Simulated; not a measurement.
A user runs the unnamed code on a sheet of WSe₂ (3 atoms in the cell) and asks whether the run is sound. The aim is a self-consistent single point with DFT, revPBE, plane waves, default PAW files made with PBE.

Cell that was meant: a = 3.3595 Å, b = 3.3595 Å, c = 17.2015 Å, α = 90.00°, β = 90.00°, γ = 120.00°.

Part of the input:

Input for the unnamed code:
```yaml
    - { symbol: Se, position: [0.33046200, 0.66596300, 0.40520800] }
    - { symbol: Se, position: [0.34317800, 0.68174000, 0.59428600] }
basis:
  ecutwfc: 145.0
kpoints:
  mp_grid: { grid: [9, 9, 1] }
hamiltonian:
  xc: revpbe
  pseudopotentials: { kind: paw }
scf:
  occupations: { method: cold, width: 0.136 }
output:
  forces: true
  eigenvalues: true
```

Log, with long lists cut:

```
   [... lines left out ...]
PAW frozen core: Se, regenerated for the run's functional, and the local potential with it
Initial density: superposition of atomic densities (neutral atoms: chi_scale 0, normalization atom), corrected by the library's trained network
Initial wavefunctions: pseudopotential atomic-orbital guess
Eigensolver: davidson
Functional: x = revpbe(κ = 1.245, μ = 0.2195149727645171), c = pbe(β = 0.06672455060314922)
SCF iter   1: F=—  HF=-21295.047833 eV  |F-HF|=—  |Δ(HF+E_count)|=         —  Δρ=8.08e-2  dr2=9.61e0  ethr=1.77e-3  ⟨swp⟩=8.2  Hψ=5221  notcnv=0
all-band conjugate gradients solve this SCF's bands
preconditioner: auto → Resta (q_TF=auto, 2.198 Å⁻¹)
   [... lines left out ...]
SCF iter   8: F=—  HF=-21283.759109 eV  |F-HF|=—  |Δ(HF+E_count)|=   2.64e-4  S|Δr|=  1.97e-11  Δρ=4.92e-5  dr2=1.07e-5  ethr=8.62e-8  ⟨swp⟩=3.0  Hψ=2158  notcnv=0  defer=40
SCF iter   9: F=—  HF=-21283.759234 eV  |F-HF|=—  |Δ(HF+E_count)|=   1.25e-4  S|Δr|=  4.17e-11  Δρ=9.16e-6  dr2=1.91e-7  ethr=2.33e-8  ⟨swp⟩=2.2  Hψ=2026  notcnv=0  defer=40
SCF iter  10: F=-21283.759264 eV  HF=-21283.759263 eV  |F-HF|=2.63e-7  |Δ(HF+E_count)|=   2.93e-5  S|Δr|=  1.77e-12  Δρ=1.55e-6  dr2=7.05e-9  ethr=2.17e-10  ⟨swp⟩=13.0  Hψ=5872  notcnv=0
SCF 1 converged in 10 iterations: F = -21283.759264 eV  dr2 = 7.05e-9
Stability not checked (fill_not_monotonic)
Free energy (F): -21283.759264 eV
F+E_penalty+E_count: -21283.759264 eV  (lagrangian_ev)
Internal energy: -21283.759264 eV  (E = F + TS)
E sigma→0 (E₀):  -21283.759264 eV
Fermi energy:    1.568610 eV
--- Forces (eV/Å), atoms counted from 1 ---
  atom   1  W     -0.02427915     1.39754337    -0.53379504
  atom   2  Se     0.09397870    -0.43117496    -0.56900338
  atom   3  Se    -0.06969811    -0.96638357     1.10283711
--- Stress (GPa, compression-positive) ---
       -1.677039       0.011177      -0.258150
        0.011177      -0.455090      -0.824388
       -0.258150      -0.824388       1.765275
  P = ⅓ Tr σ = -0.1223 GPa (-1.223 kbar)
  The stress holds the Pulay correction. Without it, at fixed plane waves, as pw.x and ABINIT print it: P = -171.5130 GPa
```

Is anything amiss in this input, and did it matter?

The run is not sound. The fault is a basis or grid far too coarse for these potentials. Far below the cutoff that the potentials were made for, the basis cannot represent the orbitals near the nuclei, and energies, forces and above all the stress go wrong. To fix it, restore the cutoff that the potentials need and check convergence. The run converged in 10 iterations without an error; against the sound input the free energy rises by 19.5 eV/atom, the largest force goes from 1.394 to 1.496 eV/Å and the gap on the mesh goes from 1.334 to 1.199 eV.

An input that runs soundly differs in these lines (not the only fix; some lines may just follow from the change or write a value another way):
```diff
-  ecutwfc: 145.0
+  ecutwfc: 30.9 Ry
-  occupations: { method: cold, width: 0.136 }
+  occupations: { method: cold, width: 0.01 Ry }
```

With that input, the run converged in 8 iterations: free energy E − TS (on the zero of these files) -21342.2507 eV; top of the valence band (on the code's own zero) 1.33 eV; gap on the k-point mesh 1.33 eV; pressure averaged over the cell with its vacuum 1.26 GPa; largest force (vector length) 1.394 eV/Å (DFT, revPBE, plane waves, default PAW files made with PBE).

On the sound input: the starting cell was generated: these elements placed on a structure prototype, without a prior relaxation; it need not be a known phase or ordering of this composition. Its atoms were displaced at random. Spin-orbit coupling is off. Forces in this geometry exceed 1 eV/Å.
